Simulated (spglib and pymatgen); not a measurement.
Li3PrSb2 in P-3m1

Space group P-3m1 (No. 164); a = b = 4.609 Å, c = 7.392 Å, α = β = 90.00°, γ = 120.00°

| atom | site | symmetry | x | y | z |
|---|---|---|---|---|---|
| Li | 2d | 3m. | 0.6667 | 0.3333 | 0.3540 |
| Li | 1b | -3m. | 0.0000 | 0.0000 | 0.5000 |
| Pr | 1a | -3m. | 0.0000 | 0.0000 | 0.0000 |
| Sb | 2d | 3m. | 0.3333 | 0.6667 | 0.2572 |

Problem. What layers does a cut along (110) meet, and what is the surface unit cell?

Solution. Surface mesh 7.392 Å × 7.983 Å, angle 90.0°, area 59.01 Å². The stacking repeats (up to a lateral shift) every 2.304 Å. Layers (atoms within 0.1 Å grouped), per mesh:

```
layer  height (Å)       atoms  gap to next (Å)
-----  ----------  ----------  ---------------
1            0.00  Li3 Sb2 Pr             2.30
```

Structure: Materials Project mp-1018779, relaxed with DFT. Analysis: spglib and pymatgen, 0.01 Å.
